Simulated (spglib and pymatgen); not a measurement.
```cif
data_Ca4Cl24Cs8Sn4
_chemical_formula_sum 'Cs8 Ca4 Sn4 Cl24'
_space_group_name_H-M_alt 'Fm-3m'
_space_group_IT_number 225
_space_group_name_Hall '-F 4 2 3'
_cell_length_a 11.12760
_cell_length_b 11.12760
_cell_length_c 11.12760
_cell_angle_alpha 90.000
_cell_angle_beta 90.000
_cell_angle_gamma 90.000
loop_
_atom_site_label
_atom_site_type_symbol
_atom_site_symmetry_multiplicity
_atom_site_Wyckoff_symbol
_atom_site_fract_x
_atom_site_fract_y
_atom_site_fract_z
_atom_site_occupancy
Cs1 Cs 8 c 0.25000 0.25000 0.25000 1
Ca1 Ca 4 b 0.50000 0.50000 0.50000 1
Sn1 Sn 4 a 0.00000 0.00000 0.00000 1
Cl1 Cl 24 e 0.00000 0.00000 0.25469 1
```

**Question.** Do the factor-group analysis of the Γ-point phonons.

**Answer.** Point group m-3m, 10 atoms in the primitive cell, 30 modes. Γ = A1g + Eg + T1g + 2T2g + 5T1u + T2u. Acoustic: T1u. IR active: 4T1u. Raman active: A1g + Eg + 2T2g. Silent: T1g + T2u. (Labels as in phonopy's character tables, standard setting.)

Structure: Materials Project mp-989570, relaxed with DFT. (spglib and pymatgen; tolerance 0.01 Å.)
